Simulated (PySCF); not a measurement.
Gas-phase reaction: 3 GeF₂ + 2 H₂ ⇌ 2 GeHF₃ + GeH₂

Method: PySCF energies (xtb for GFN2) plus ideal-gas RRHO corrections (1 bar). † marks an energy on the PBE0/def2-TZVP geometry and frequencies; other levels use their own. CCSD(T) freezes the core. 6-31G* has spherical d functions here. All species are closed-shell singlets. B3LYP is the form with VWN-RPA correlation. Ge: all electrons, no relativistic terms. GeHF₃, GeH₂: computed as isolated molecules; such fragments, hydroxides, amides, oligomers or adducts are transient or little studied in the gas. CCSD(T) isn't extrapolated to the basis-set limit.

```tsv
level	ΔH°(298 K), kJ
B3LYP/def2-TZVP†	97
BLYP/def2-TZVP†	157
CCSD(T)/def2-SVP†	-15
CCSD(T)/def2-TZVPP†	-4
GFN2-xTB	(withheld)
HF/6-31G*	(withheld)
HF/def2-TZVP†	(withheld)
PBE/def2-SVP	61
PBE/def2-TZVP†	(withheld)
PBE0/def2-QZVP†	33
PBE0/def2-SVP†	4
```

### Question
Complete the blanks.

### Answer

- GFN2-xTB, ΔH°(298 K), kJ: 411
- HF/6-31G*, ΔH°(298 K), kJ: -34
- HF/def2-TZVP†, ΔH°(298 K), kJ: -36
- PBE/def2-TZVP†, ΔH°(298 K), kJ: 95
